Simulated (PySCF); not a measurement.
Gas-phase reaction: 3 Ag2 + 3 Cl2 = 2 Ag3Cl3

Method: PySCF energies plus ideal-gas RRHO corrections (1 bar). † marks an energy on the PBE0/def2-TZVP geometry and frequencies; other levels use their own. MP2 freezes the core. All species are closed-shell singlets. Ag: scalar-relativistic def2 core potential, no spin-orbit coupling. MP2 isn't extrapolated to the basis-set limit.

| level | ΔH°(298 K), kJ |
|---|---|
| BLYP/def2-TZVP† | -1193 |
| MP2/def2-SVP† | ? |
| MP2/def2-TZVPP† | ? |
| PBE/def2-SVP | -1458 |
| PBE0/def2-QZVP† | -1431 |
| PBE0/def2-SVP† | ? |
| PBE0/def2-TZVP | -1414 |
| r2SCAN/def2-TZVP† | -1537 |
| ωB97M-V/def2-TZVP† | ? |
| ωB97X-V/def2-TZVP† | -1587 |

What belongs in the gaps?


- MP2/def2-SVP†, ΔH°(298 K), kJ: -1724
- MP2/def2-TZVPP†, ΔH°(298 K), kJ: -1548
- PBE0/def2-SVP†, ΔH°(298 K), kJ: -1556
- ωB97M-V/def2-TZVP†, ΔH°(298 K), kJ: -1555
